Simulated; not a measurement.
# Is the response still linear at 0.5 V/Å? H-CC-H chair under graphene, AB

The dipole of a slab grows in proportion to a weak field along its normal. Does the weak-field slope carry to a strong field?

Set-up. Plane waves with PAW datasets (the program's set soft_2), PBE-D3(BJ); atoms held at their relaxed places, 18 Å of vacuum, dipole correction, cell area 5.38 Å², 24×24 k-points, smearing 0.02585 eV. Without field the slab has no gap over 0.05 eV.

| run | field (V/Å) | dipole (e·Å) |
| --- | --- | --- |
| run 1 | −0.10 | −0.01471 |
| run 2 | 0.00 | 0.00391 |
| run 3 | 0.10 | 0.02138 |
| run 4 | 0.50 | ? |

Q: Estimate the withheld value from the rows shown.

A least-squares line through the 3 rows shown has slope 0.180450 and intercept 0.003527; no row lies more than 0.00038 e·Å off it. A perfect conductor with that slope would be 180.95 × 0.18045 / 5.38 = 6.07 Å thick. At 0.50 it gives 0.180450 × 0.50 + 0.003527 = 0.09375 e·Å, beyond the rows fitted. Rounding and scatter of the rows alone allow about ±0.00192 e·Å there.

The run itself gives 0.08555 e·Å: a miss of −0.00820 e·Å. That is 9.1 % of the induced dipole, a departure from the straight line.

Caveats: Ions are held, so this is the electronic response. Of the series that stay linear within 1 %, this collection keeps about one in seven, and it keeps all that bend. In the strongest field, at least, the program warns that the far vacuum lies low against the Fermi level, so charge may spill into it, by an amount that depends on the cell's height. With a small gap or none the response hangs on mesh and smearing, which were not varied here.

Measured cost of this study's runs, whether or not they are used above (PBE-D3(BJ), HC2, 6 atoms, cutoff 420 eV), all on 2 threads of Arm Neoverse N1, shared host:

| run | k-mesh | runs | wall time |
| --- | --- | --- | --- |
| cell relaxation | 18×18×1 | 1 | 75 s |
| SCF, bands and DOS | 24×24×1 | 2 | 83 s to 1.8 min each |
| SCF and bands | 24×24×1 | 3 | 30 to 38 s each |
